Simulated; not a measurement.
Worked example: self-consistent single point of AlN (P6_3mc, 12 atoms in the cell) in the unnamed code.

Method of the run: r2SCAN, PAW files made with PBE (plane waves; the unnamed code).

```xyz
12
Lattice="3.1485 0.0000 0.0000 -1.5743 2.7267 0.0000 0.0000 0.0000 15.4496" Properties=species:S:1:pos:R:3 pbc="T T T"
Al     0.0000     0.0000     0.0000
Al     0.0000     0.0000     7.7248
Al     1.5743     0.9089    12.8734
Al     0.0000     1.8178     5.1486
Al     1.5743     0.9089     2.5724
Al     0.0000     1.8178    10.2972
N      0.0000     0.0000    13.5123
N      0.0000     0.0000     5.7874
N      1.5743     0.9089    10.9360
N      0.0000     1.8178     3.2112
N      1.5743     0.9089     0.6412
N      0.0000     1.8178     8.3660
```

Reference input (self-consistent single point, DFT, LDA (PW92), plane waves, PAW files made with PBE): basis.ecutwfc = 420 eV; kpoints.mp_grid.grid = 10 10 2; hamiltonian.xc = lda; hamiltonian.pseudopotentials = {kind: paw} (the program's default PAW files); scf.occupations.method = methfessel_paxton; scf.occupations.width = 0.272 eV. This run's input differs from it in these lines:

Input for the unnamed code:
```diff
@@ -19,3 +19,3 @@
 basis:
-  ecutwfc: 420.0
+  ecutwfc: 500.0
 kpoints:
@@ -23,3 +23,3 @@
 hamiltonian:
-  xc: lda
+  xc: r2scan
   pseudopotentials: { paw: { folder: ./paw }, kind: paw }
```

Log, with long lists cut:

```
SCF iter   1: F=—  HF=-5576.096745 eV  |F-HF|=—  |Δ(HF+E_count)|=         —  Δρ=1.25e-1  dr2=2.66e1  dr2_τ=2.92e0  ethr=3.10e-3  ⟨swp⟩=7.4  Hψ=4978  notcnv=0
all-band conjugate gradients solve this SCF's bands
preconditioner: auto → none
SCF iter   2: F=—  HF=-5570.701847 eV  |F-HF|=—  |Δ(HF+E_count)|=    5.39e0  S|Δr|=    0.00e0  Δρ=6.55e-2  dr2=3.00e0  dr2_τ=1.24e0  ethr=3.10e-3  ⟨swp⟩=3.0  Hψ=2552  notcnv=0  defer=182
   [... lines left out ...]
SCF iter   6: F=—  HF=-5570.438767 eV  |F-HF|=—  |Δ(HF+E_count)|=   1.72e-4  S|Δr|=    0.00e0  Δρ=2.25e-4  dr2=6.36e-5  dr2_τ=5.41e-6  ethr=1.43e-6  ⟨swp⟩=2.1  Hψ=1306  notcnv=0  defer=182
SCF iter   7: F=—  HF=-5570.438709 eV  |F-HF|=—  |Δ(HF+E_count)|=   5.78e-5  S|Δr|=    0.00e0  Δρ=6.66e-5  dr2=1.24e-5  dr2_τ=7.37e-7  ethr=1.32e-7  ⟨swp⟩=2.0  Hψ=1470  notcnv=0  defer=182
SCF iter   8: F=-5570.438706 eV  HF=-5570.438706 eV  |F-HF|=5.78e-8  |Δ(HF+E_count)|=   3.07e-6  S|Δr|=    0.00e0  Δρ=1.22e-5  dr2=9.97e-8  dr2_τ=9.96e-9  ethr=2.08e-10  ⟨swp⟩=13.5  Hψ=6455  notcnv=0
SCF 1 converged in 8 iterations: F = -5570.438706 eV  dr2 = 9.97e-8
Stability not checked (fill_not_monotonic)
Free energy (F): -5570.438706 eV
Internal energy: -5570.438706 eV  (E = F + TS)
E sigma→0 (E₀):  -5570.438706 eV
Fermi energy:    8.303610 eV
--- Forces (eV/Å), atoms counted from 1 ---
  atom   1  Al     0.00000000     0.00000000    -0.14486841
  atom   2  Al     0.00000000     0.00000000    -0.14486841
  atom   3  Al     0.00000000     0.00000000     0.12928532
  atom   4  Al    -0.00000000     0.00000000     0.12928532
  atom   5  Al    -0.00000000     0.00000000     0.04152824
   [... lines left out ...]
  atom  12  N     -0.00000000     0.00000000    -0.07632689
--- Stress (GPa, compression-positive) ---
      -10.377042       0.000000       0.000000
       -0.000000     -10.377042      -0.000000
        0.000000      -0.000000     -12.330944
  P = ⅓ Tr σ = -11.0283 GPa (-110.283 kbar)
  The stress holds the Pulay correction. Without it, at fixed plane waves, as pw.x and ABINIT print it: P = -11.0643 GPa
```

The run converged in 8 iterations. Against the reference run the pressure goes from -14.03 to -11.03 GPa, the largest force goes from 0.135 to 0.145 eV/Å and the gap on the mesh goes from 3.696 to 4.341 eV.

The starting cell was generated: these elements placed on a structure prototype, without a prior relaxation; it need not be a known phase or ordering of this composition. With a pressure of about -11 GPa the cell is away from its equilibrium volume at this level. The unnamed code's pressure includes its estimate of the finite-basis (Pulay) stress.

Cost on one core of a shared machine: roughly 30 s.
